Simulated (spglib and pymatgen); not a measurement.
Simulated powder pattern, Cu Kα1, λ = 1.54056 Å (kinematic, ideal powder, no thermal factors, no anomalous dispersion; the 14 strongest lines at most, above 1 %, up to 2θ = 90°):

```csv
2θ (°),I/Imax (%)
31.43,100
34.50,37
36.45,26
37.17,85
39.25,22
41.59,68
43.42,19
43.49,26
55.96,19
57.95,16
59.78,20
65.60,30
69.78,33
87.01,19
```

To which candidate does the pattern belong?
A) Y(MnSi)2, I4/mmm (No. 139), a = b = 3.8803 Å, c = 10.5005 Å, α = β = γ = 90.00°
B) YMnO3, P6₃/mmc (No. 194), a = b = 3.5821 Å, c = 11.2536 Å, α = β = 90.00°, γ = 120.00°
C) Y(MnSn)6, P6/mmm (No. 191), a = b = 5.6876 Å, c = 9.1731 Å, α = β = 90.00°, γ = 120.00°
D) YSnRh, P-62m (No. 189), a = b = 7.5877 Å, c = 3.7867 Å, α = β = 90.00°, γ = 120.00°

C, Y(MnSn)6, P6/mmm (No. 191), a = b = 5.6876 Å, c = 9.1731 Å, α = β = 90.00°, γ = 120.00°

Other candidates: Y(MnSi)2, DFT-relaxed, Materials Project mp-3854; YSnRh, DFT-relaxed, Materials Project mp-1078827; YMnO3, DFT-relaxed, Materials Project mp-19227.

Structure: Materials Project mp-22260, relaxed with DFT. Analysis: spglib and pymatgen, 0.01 Å.
